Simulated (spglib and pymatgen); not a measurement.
```
CsCu2I3
1.0
    5.24875    -6.91671     0.00000
    5.24875     6.91671     0.00000
    0.00000     0.00000     6.08359
Cs Cu I
2 4 6
Direct
  0.67224   0.32776   0.25000
  0.32776   0.67224   0.75000
  0.13751   0.13751   0.50000
  0.86249   0.86249   0.50000
  0.86249   0.86249   0.00000
  0.13751   0.13751   0.00000
  0.12050   0.87950   0.25000
  0.87950   0.12050   0.75000
  0.83917   0.60809   0.75000
  0.16083   0.39191   0.25000
  0.60809   0.83917   0.25000
  0.39191   0.16083   0.75000
```

Question: Compute the reciprocal basis b1, b2, b3 (a_i·b_j = 2π δ_ij).

Answer: rows in 1/Å:
```
 0.5985  -0.4542   0.0000
 0.5985   0.4542   0.0000
 0.0000   0.0000   1.0328
```

Zone volume 0.5616 Å⁻³.

Question: How many irreducible k-points remain of a Γ-centred 4×4×4 mesh, with time reversal?

Answer: 21 of 64.

Structure: Materials Project mp-23431, relaxed with DFT. (spglib and pymatgen; tolerance 0.01 Å.)
